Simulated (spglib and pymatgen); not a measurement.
## V$_{4}$Zn$_{3}$(PO$_{4}$)$_{6}$ in P-1

```cif
data_O24P6V4Zn3
_chemical_formula_sum 'V4 Zn3 P6 O24'
_space_group_name_H-M_alt 'P-1'
_space_group_IT_number 2
_space_group_name_Hall '-P 1'
_cell_length_a 6.44293
_cell_length_b 7.98935
_cell_length_c 9.50808
_cell_angle_alpha 105.706
_cell_angle_beta 108.476
_cell_angle_gamma 101.100
loop_
_space_group_symop_operation_xyz
  'x, y, z'
  '-x, -y, -z'
loop_
_atom_site_label
_atom_site_type_symbol
_atom_site_symmetry_multiplicity
_atom_site_Wyckoff_symbol
_atom_site_fract_x
_atom_site_fract_y
_atom_site_fract_z
_atom_site_occupancy
V1 V 2 i 0.38840 0.45960 0.11410 1
V2 V 2 i 0.04430 0.71500 0.52280 1
Zn1 Zn 2 i 0.28380 0.81140 0.29330 1
Zn2 Zn 1 a 0.00000 0.00000 0.00000 1
P1 P 2 i 0.22650 0.14550 0.76760 1
P2 P 2 i 0.39660 0.22930 0.36700 1
P3 P 2 i 0.91260 0.40700 0.16620 1
O1 O 2 i 0.27880 0.03370 0.23850 1
O2 O 2 i 0.89410 0.21130 0.08810 1
O3 O 2 i 0.78860 0.05400 0.29430 1
O4 O 2 i 0.63260 0.23950 0.49240 1
O5 O 2 i 0.06280 0.54310 0.65580 1
O6 O 2 i 0.24810 0.27840 0.45980 1
O7 O 2 i 0.01680 0.18350 0.65880 1
O8 O 2 i 0.69460 0.45820 0.08050 1
O9 O 2 i 0.45450 0.26540 0.77050 1
O10 O 2 i 0.12400 0.53770 0.16300 1
O11 O 2 i 0.44750 0.36010 0.28150 1
O12 O 2 i 0.22760 0.20040 0.93930 1
```

Task: How many optical modes are there at Γ, of which symmetry, and which show in IR and Raman spectra?

Result: Point group -1, 37 atoms in the primitive cell, 111 modes. Γ = 54Ag + 57Au. Acoustic: 3Au. IR active: 54Au. Raman active: 54Ag. Silent: none. (Labels as in phonopy's character tables, standard setting.)

Task: Which tensor components does the point group allow?

Result: 
```
Property                                                                                                                                            Result
------------------------  --------------------------------------------------------------------------------------------------------------------------------
Point group                                                                                                                                             -1
Centre of inversion                                                                                                                                    yes
Chiral (Sohncke) group                                                                                                                                  no
Spontaneous polarisation                                                                                                                         forbidden
Dielectric tensor                                                                                     6 independent; non-zero ε11, ε22, ε33, ε23, ε13, ε12
Piezoelectric tensor                                                                                                                              all zero
Elastic tensor            21 independent; non-zero C11, C12, C13, C14, C15, C16, C22, C23, C24, C25, C26, C33, C34, C35, C36, C44, C45, C46, C55, C56, C66
```

(Cartesian frame: a along x, b in the xy plane; Voigt indices.)

The structure is the DFT-relaxed one (GGA, GGA+U or r2SCAN) of Materials Project entry mp-18097. Analysis: spglib and pymatgen, 0.01 Å.
